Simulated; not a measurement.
# Structural relaxation of random alloy of the zinc-blende GaP-GaAs line, x = 0.125 (64 atoms), part 2 of 3

Wanted: the relaxed structure of random alloy of the zinc-blende GaP-GaAs line, x = 0.125 (64 atoms) and its electronic structure.

Kohn-Sham DFT, PBE, PAW (set soft_2), plane waves.

The cell: 32 Ga, 28 P and 4 As. The host structure and its lattice constant were typed by rule, without a check against the phase diagram. Only the Γ point is sampled in the main run, in a cell whose shortest periodic width is 11 Å.

So far. Step 3 (Cell and atoms relaxed): The relaxation changed the energy by -12.3 meV/atom, and atoms moved by 0.052 Å r.m.s., 0.14 Å at most.

### 5. Single point at the relaxed geometry

The electronic structure is read at the final geometry, in a run of its own.

Input file input.yaml:

```yaml
crystal:
  lattice:
    - [11.08602, -0.00323, 0.00109]
    - [-0.00323, 11.08545, 0.00118]
    - [0.00109, 0.00118, 11.08686]
  atoms:
    - { symbol: Ga, position: [0.0006, 0.9988, 0.99972] }
    - { symbol: P, position: [0.12525, 0.12348, 0.12426] }
    - { symbol: Ga, position: [0.99718, 0.24612, 0.2473] }
    - { symbol: As, position: [0.1268, 0.3737, 0.37419] }
    [... 54 atom lines left out ...]
    - { symbol: Ga, position: [0.49897, 0.75061, 0.751] }
    - { symbol: P, position: [0.62497, 0.87494, 0.87543] }
    - { symbol: Ga, position: [0.74948, 0.50637, 0.75081] }
    - { symbol: P, position: [0.87601, 0.62684, 0.87634] }
    - { symbol: Ga, position: [0.74616, 0.75422, 0.50313] }
    - { symbol: P, position: [0.87499, 0.87584, 0.62633] }
kpoints:
  mp_grid: { grid: [1, 1, 1] }
hamiltonian:
  xc: pbe
scf:
  occupations: { method: fermi_dirac, width: 0.025 }
output:
  forces: true
  stress: true
  populations: true
  dos:
    method: { smearing: { sigma: 0.08 } }
    de: 0.05
    projected: { site_lists: { As: [As], Ga: [Ga], P: [P] } }
  eigenvalues: true
  write_density: true
  write_potential: true
  volumetric_format: npy
```

Command:

```bash
> dft run input.yaml --threads 4 --pin off --max-ram 8192MiB --backend cpu --events-out ev --progress --plain --runs-dir out
```

Numbers of over 12 decimals in the logs are rounded to 6 here.

The program printed:

```text
[...]
Crystal: 64 atoms, lattice volume = 1362.503 Å³
Basis set: ecut = 420 eV, 26745 PW (Γ), exchange–correlation on 150×150×150 points (8 copies of the dense FFT grid, shifted against one another)
Bands: 372, of which v1, the nominal top of the filled ones, is band 308 counted from 1 (307 counted from 0)
Symmetry: 1 space group operations
[...]
k-points: 1
[...]
SCF iter   1: F=—  HF=-161661.906110 eV  |F-HF|=—  |Δ(HF+E_count)|=         —  Δρ=1.70e-3  dr2=2.90e-2  ethr=1.77e-3  ⟨swp⟩=7.0  Hψ=1439  notcnv=0  defer=15
[...]
SCF iter   8: F=-161661.842159 eV  HF=-161661.842159 eV  |F-HF|=4.61e-8  |Δ(HF+E_count)|=   5.22e-7  Δρ=2.07e-6  dr2=6.27e-8  ethr=1.62e-11  ⟨swp⟩=20.0  Hψ=3508  notcnv=0
SCF 1 converged in 8 iterations: F = -161661.842159 eV  dr2 = 6.27e-8
[...]
SCF converged after 8 iterations
Free energy (F): -161661.842159 eV
[...]
Internal energy: -161661.842159 eV  (E = F + TS)
E sigma→0 (E₀):  -161661.842159 eV
Fermi energy:    7.521451 eV
[...]
--- Forces (eV/Å), atoms counted from 1 ---
  atom   1  Ga    -0.00656600    -0.00145286     0.00188046
  atom   2  P     -0.00170561     0.00479688    -0.00005705
  atom   3  Ga    -0.00181657     0.00304223    -0.00212690
  atom   4  As     0.01244712     0.00198250    -0.00802950
  atom   5  Ga    -0.00363889     0.00104541     0.00786438
  atom   6  P      0.00160177    -0.00359975    -0.00581267
  atom   7  Ga    -0.00100895     0.00581057     0.00228121
  atom   8  P     -0.00424058     0.00736015     0.00124486
  atom   9  Ga    -0.00555458    -0.00312107     0.00338572
  atom  10  P      0.00630395    -0.00014636     0.00183719
  atom  11  Ga    -0.00279090    -0.00146586    -0.00230345
  atom  12  P      0.00597361    -0.00451439    -0.00508725
  atom  13  Ga    -0.00404214     0.00247276    -0.00193979
  atom  14  P      0.00035750     0.00034258    -0.00044787
[...]
atom  63  Ga     0.00377067     0.00524870     0.00188318
  atom  64  P     -0.00223395     0.00656525    -0.00051414
  max |Σ_I F_I| component: 8.66e-6 eV/Å
--- Stress (GPa, compression-positive) ---
        0.005502       0.035980      -0.007493
        0.035980       0.007345      -0.010354
       -0.007493      -0.010354      -0.000335
  P = ⅓ Tr σ = 0.0042 GPa (0.042 kbar)
--- Band table (eV) ---
[...]
--- Löwdin populations: 64 sites ---
  site symbol       q [e]
     0     Ga     12.9265
     1      P      5.0298
     2     Ga     12.9229
[...]
63      P      5.0293
  spilling = 0.002402 (of n_electrons = 616.000000)
```

Wall time 48 s (4 threads of Intel Xeon at 2.50GHz (Skylake/Cascade Lake), shared host); peak memory 1.8 GiB.

Numbers from this run:

| Item | Value |
| --- | --- |
| free energy | -161661.8422 eV |
| free energy per atom | -2525.9663 eV/atom |
| SCF cycles | 8 |
| pressure | 0.00417 GPa |
| r.m.s. force component | 0.00544 eV/Å |
| longest force | 0.0181 eV/Å |
| Fermi energy | 7.521 eV |
| gap (highest filled to lowest empty level) | 1.309 eV |
| spilling of the projection | 0.002402 |

Löwdin charges by element (they lack the spilled electrons, 0.023 e an atom on average):

| element | coordination | atoms | mean charge (e) | spread | least | most |
| --- | --- | --- | --- | --- | --- | --- |
| As | all | 4 | -0.0447 | 4.0e-4 | -0.0454 | -0.0442 |
| Ga | all | 32 | 0.0769 | 0.003 | 0.0706 | 0.0832 |
| P | all | 28 | -0.0287 | 9.0e-4 | -0.0307 | -0.0272 |

States in the cell by windows of 1 eV, zero at the Fermi level; the larger projections on atomic orbitals stand beside the total:

| from (eV) | to (eV) | total | P p | Ga p | Ga s | As p | P s |
| --- | --- | --- | --- | --- | --- | --- | --- |
| -14 | -13 | 0.2 | 0.0 | 0.0 | 0.1 | 0.0 | 0.1 |
| -13 | -12 | 4.7 | 0.1 | 0.7 | 1.5 | 0.0 | 1.7 |
| -12 | -11 | 36.9 | 1.3 | 8.5 | 7.1 | 0.2 | 15.6 |
| -11 | -10 | 21.1 | 0.1 | 5.9 | 0.8 | 0.0 | 12.2 |
| -10 | -9 | 1.1 | 0.0 | 0.3 | 0.0 | 0.0 | 0.7 |
| -9 | -8 | 0.0 | 0.0 | 0.0 | 0.0 | 0.0 | 0.0 |
| -8 | -7 | 25.0 | 9.9 | 1.7 | 11.8 | 1.2 | 0.2 |
| -7 | -6 | 15.9 | 6.0 | 1.7 | 5.4 | 0.6 | 1.7 |
| -6 | -5 | 9.1 | 3.2 | 1.0 | 3.0 | 0.6 | 1.1 |
| -5 | -4 | 27.5 | 14.5 | 5.7 | 3.6 | 0.9 | 2.2 |
| -4 | -3 | 44.5 | 22.7 | 16.0 | 1.1 | 3.8 | 0.3 |
| -3 | -2 | 24.2 | 15.5 | 6.9 | 0.0 | 1.5 | 0.0 |
| -2 | -1 | 39.8 | 24.9 | 9.8 | 0.0 | 4.5 | 0.0 |
| -1 | 0 | 6.0 | 4.3 | 0.7 | 0.0 | 0.9 | 0.0 |
| 0 | 1 | 13.0 | 0.8 | 3.5 | 4.0 | 0.1 | 3.5 |
| 1 | 2 | 21.0 | 4.4 | 7.0 | 5.1 | 0.6 | 1.3 |
| 2 | 3 | 35.4 | 7.6 | 10.7 | 6.7 | 1.0 | 4.3 |
| 3 | 4 | 27.1 | 7.7 | 11.7 | 2.9 | 0.6 | 0.2 |

Between -26 and -14 eV lie 320 more states.

The stored curve holds about 576 of the 616 electrons; the rest, give or take the few that broadening carries across the Fermi level, lie in deeper levels below its range.

The levels nearest the highest filled one (over half full), pooled over k-points and spins:

| level less the highest filled one (eV) | occupation |
| --- | --- |
| -0.999 | 2 |
| -0.963 | 2 |
| -0.936 | 2 |
| -0.0207 | 2 |
| -0.014 | 2 |
| 0 | 2 |
| 1.31 | 0 |
| 1.42 | 0 |
| 1.42 | 0 |
| 1.42 | 0 |
| 1.43 | 0 |
| 1.60 | 0 |

Electrostatic potential energy in the ac plane at fractional y = 0.374, with atoms of As and P within 0.2 Å of it. With pseudopotentials it is smooth inside the atoms' cores, unlike the true potential.

Ten even steps from '0' (-54 eV) to '9' (11 eV), each cell a mean:
```
9998899999999999998889999999999
9863258999999999977877999999999
9830016999999999879997899999999
9840027999999999878997899999999
9986679999999999987778999999999
9999999999999999999999999999999
9999999999988999999999999988899
9999999998533689999999999778779
9999999997100279999999998799978
9999999997300489999999998799878
9999999999766899999999999877789
9999999999999999999999999999999
9998889999999999998889999999999
9877778999999999974347999999999
9779987999999999950004899999999
9879987999999999961015899999999
9987778999999999987568999999999
9999999999999999999999999999999
9999999999988999999999999988999
9999999998533689999999999743589
9999999997100279999999998400059
9999999997300489999999998510169
9999999999766899999999999865789
9999999999999999999999999999999
```
Columns run along a (11.1 Å; values clipped at the 3rd and 97th percentile), rows up along c (11.1 Å). Atoms in or near the plane, at fractional coordinates: As at (0.13, 0.37), P at (0.37, 0.13), P at (0.13, 0.88), P at (0.38, 0.63), P at (0.62, 0.37), P at (0.87, 0.12), As at (0.62, 0.88), As at (0.87, 0.63).

Valence density in the ac plane at fractional y = 0.374, with atoms of As and P within 0.2 Å of it. It is the smooth field of the valence electrons, not physical close to the nuclei.

Values in e/Å³, 13 rows by 16 columns, each cell a mean:
```
 0  0  0  0  0  0  0  0  0  1  1  0  0  0  0  0
 0  1  0  0  0  0  0  0  0  8 14  1  0  0  0  0
 0  0  0  0  0  0  0  0  0  1  1  0  0  0  0  0
 0  0  0  0  0  0  0  0  0  0  0  0  0  0  1  0
 0  0  0  0  0  1  0  0  0  0  0  0  0  7 12  1
 0  0  0  0  0  1  1  0  0  0  0  0  0  2  4  0
 0  0  0  0  0  0  0  0  0  0  0  0  0  0  0  0
 0  4  8  1  0  0  0  0  0  1  1  0  0  0  0  0
 0  5  9  1  0  0  0  0  0  1  1  0  0  0  0  0
 0  0  0  0  0  0  0  0  0  0  0  0  0  0  0  0
 0  0  0  0  0  1  1  0  0  0  0  0  0  1  1  0
 0  0  0  0  0  1  0  0  0  0  0  0  0  1  0  0
 0  0  0  0  0  0  0  0  0  0  0  0  0  0  0  0
```
Columns run along a (11.1 Å), rows up along c (11.1 Å). Atoms in or near the plane, at fractional coordinates: As at (0.13, 0.37), P at (0.37, 0.13), P at (0.13, 0.88), P at (0.38, 0.63), P at (0.62, 0.37), P at (0.87, 0.12), As at (0.62, 0.88), As at (0.87, 0.63).

Mean Löwdin charges: As -0.04, Ga +0.08, P -0.03 e. Charges this small depend on the projection, at times even in sign.

Local excerpt of 17 atoms (numbers count through the whole input) about As54, one of the 4 As atoms; x, y, z are measured from there.

| atom | x | y | z | distance (Å) | bonds | Löwdin charge (e) |
| --- | --- | --- | --- | --- | --- | --- |
| As54 | 0.00 | 0.00 | 0.00 | 0.00 | 4 | -0.04 |
| Ga25 | 1.44 | -1.37 | 1.43 | 2.45 | 4 | 0.07 |
| Ga63 | -1.42 | 1.41 | 1.43 | 2.46 | 4 | 0.07 |
| Ga19 | 1.43 | 1.40 | -1.42 | 2.46 | 4 | 0.08 |
| Ga53 | -1.41 | -1.45 | -1.41 | 2.46 | 4 | 0.08 |
| P56 | 0.01 | 2.75 | -2.77 | 3.91 | 4 | -0.03 |
| P52 | -2.77 | 2.76 | 0.01 | 3.91 | 4 | -0.03 |
| P50 | -2.77 | -0.01 | -2.76 | 3.91 | 4 | -0.03 |
| P20 | 2.79 | 2.76 | 0.01 | 3.93 | 4 | -0.03 |
| P64 | 0.01 | 2.76 | 2.79 | 3.93 | 4 | -0.03 |
| P58 | -2.78 | 0.00 | 2.78 | 3.94 | 4 | -0.03 |
| P18 | 2.79 | -0.01 | -2.78 | 3.94 | 4 | -0.03 |
| P40 | 0.01 | -2.81 | -2.77 | 3.95 | 4 | -0.03 |
| P36 | -2.78 | -2.81 | 0.00 | 3.95 | 4 | -0.03 |
| As48 | 0.01 | -2.81 | 2.79 | 3.96 | 4 | -0.04 |
| As4 | 2.80 | -2.81 | 0.00 | 3.97 | 4 | -0.04 |
| P26 | 2.81 | 0.00 | 2.81 | 3.97 | 4 | -0.03 |

The column of bonds counts only the pairs Ga-P within 2.83 Å, Ga-As within 2.88 Å; other neighbours, such as metal atoms beside each other in a compound, aren't counted, and periodic images can show an atom twice.

### 6. K-mesh 2×2×2

Large cells are often run on few k-points; this run checks whether the reference had enough.

Changes to input.yaml since step 5:

```diff
@@ -8,3 +8,3 @@
 kpoints:
-  mp_grid: { grid: [1, 1, 1] }
+  mp_grid: { grid: [2, 2, 2] }
 hamiltonian:
@@ -22,4 +22 @@
   eigenvalues: true
-  write_density: true
-  write_potential: true
-  volumetric_format: npy
```

The program printed:

```text
[...]
Crystal: 64 atoms, lattice volume = 1362.503 Å³
Basis set: ecut = 420 eV, 26745 PW (Γ), exchange–correlation on 150×150×150 points (8 copies of the dense FFT grid, shifted against one another)
Bands: 372, of which v1, the nominal top of the filled ones, is band 308 counted from 1 (307 counted from 0)
Symmetry: 1 space group operations
[...]
k-points: 8
[...]
SCF iter   1: F=—  HF=-161666.839061 eV  |F-HF|=—  |Δ(HF+E_count)|=         —  Δρ=1.46e-3  dr2=4.71e-2  ethr=1.77e-3  ⟨swp⟩=7.0  Hψ=12098  notcnv=0  defer=15
[...]
SCF iter   7: F=—  HF=-161666.779705 eV  |F-HF|=—  |Δ(HF+E_count)|=   1.57e-6  Δρ=6.57e-6  dr2=5.42e-7  ethr=1.02e-9  ⟨swp⟩=3.0  Hψ=5331  notcnv=0  defer=445
SCF iter   8: F=-161666.779706 eV  HF=-161666.779706 eV  |F-HF|=1.16e-9  |Δ(HF+E_count)|=   2.26e-7  Δρ=1.82e-6  dr2=4.27e-8  ethr=1.62e-11  ⟨swp⟩=10.8  Hψ=14428  notcnv=0
SCF 1 converged in 8 iterations: F = -161666.779706 eV  dr2 = 4.27e-8
[...]
SCF converged after 8 iterations
Free energy (F): -161666.779706 eV
[...]
Internal energy: -161666.779706 eV  (E = F + TS)
E sigma→0 (E₀):  -161666.779706 eV
Fermi energy:    7.478636 eV
[...]
Σ components = -161666.779706   (vs F -161666.779706, Δ=0.00e0)
--- Forces (eV/Å), atoms counted from 1 ---
  atom   1  Ga    -0.00522284    -0.00305456     0.00086298
  atom   2  P     -0.00448747     0.00811036     0.00227496
  atom   3  Ga    -0.01698121    -0.01040296    -0.01480491
  atom   4  As     0.00602563     0.00377888    -0.00623112
[...]
atom  64  P     -0.00182345    -0.00063310    -0.00375820
  max |Σ_I F_I| component: 3.36e-6 eV/Å
--- Stress (GPa, compression-positive) ---
       -0.329105       0.035745      -0.007096
        0.035745      -0.324057      -0.010063
       -0.007096      -0.010063      -0.334966
  P = ⅓ Tr σ = -0.3294 GPa (-3.294 kbar)
--- Band table (eV; the first three rows and the last of 8) ---
[...]
--- Löwdin populations: 64 sites ---
  site symbol       q [e]
     0     Ga     12.9456
     1      P      5.0090
     2     Ga     12.9421
[...]
63      P      5.0087
  spilling = 0.002510 (of n_electrons = 616.000000)
```

Wall time 5.1 min (4 threads); peak memory 6 GiB; 18 min of CPU time.

The program notes that it cut back its work space to fit the memory limit.

Geometry and reference: those of the single point at the relaxed geometry.

Forces differ from those of the single point at the relaxed geometry by 7.3 meV/Å r.m.s.; the energy by -77 meV/atom, the pressure by -0.33 GPa and the gap by +0.014 eV. It took 5.1 min and 8 cycles; the reference's time can't be set against it, since the two runs asked for unlike analyses.

(Part 2 of 3 ends here.)

[Logs are printed without paths, hosts, clocks, repeated set-up lines and the standing remarks that a program may print on its own settings, such as how far it seeks lower states.]

[Hosts, paths, dates, database ids (printed as entryN), source tags and the programs' standing remarks are cut or masked in the printed files.]
